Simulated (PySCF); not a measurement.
Gas-phase reaction: 2 H2CSiH2 + C4H10 (isobutane) ⇌ Si(CH3)4 + (CH3)2Si

Computed with PySCF and rigid-rotor harmonic-oscillator thermochemistry at 1 bar. † marks an energy on the PBE0/def2-TZVP geometry and frequencies; other levels use their own. MP2 freezes the core. 6-31G* has spherical d functions here. All species are closed-shell singlets. B3LYP is the form with VWN-RPA correlation. No R ln 2 is added for the mirror-image form of (CH3)2Si. H2CSiH2, (CH3)2Si: computed as isolated molecules; such fragments, hydroxides, amides, oligomers or adducts are transient or little studied in the gas. MP2 isn't extrapolated to the basis-set limit; its ΔH°(298 K) is -289.0 kJ in def2-SVP and -321.6 kJ in def2-TZVPP. The harmonic model lacks anharmonicity and excited electronic states, which grow with temperature; levels with a mode under 35 cm⁻¹ are left out. Internal rotation in C4H10 (isobutane), Si(CH3)4, (CH3)2Si is treated as a harmonic vibration of one conformer, which makes the entropy rough.

ΔH° and ΔS° at 298 K: B3LYP/6-31G* -293 kJ, -126 J/K; B3LYP/def2-TZVP† -298 kJ, -129 J/K; M06-2X/def2-TZVP† -340 kJ, -129 J/K; MP2/def2-SVP† -289 kJ, -129 J/K; MP2/def2-TZVPP† -322 kJ, -129 J/K.

Problem. With the heat capacities included, give log10 K (1 bar) at 500, 600, 1400, 1600, 2500 K from B3LYP/6-31G*, B3LYP/def2-TZVP†, M06-2X/def2-TZVP†, MP2/def2-SVP†, MP2/def2-TZVPP†.

Solution. 
```
T (K)  B3LYP/6-31G*  B3LYP/def2-TZVP†  M06-2X/def2-TZVP†  MP2/def2-SVP†  MP2/def2-TZVPP†
-----  ------------  ----------------  -----------------  -------------  ---------------
500            24.1              24.5               28.8           23.6             27.0
600            19.1              19.4               23.0           18.6             21.5
1400            5.0               5.1                6.6            4.7              6.0
1600            3.7               3.8                5.1            3.5              4.5
2500            0.5               0.5                1.4            0.3              1.0
```
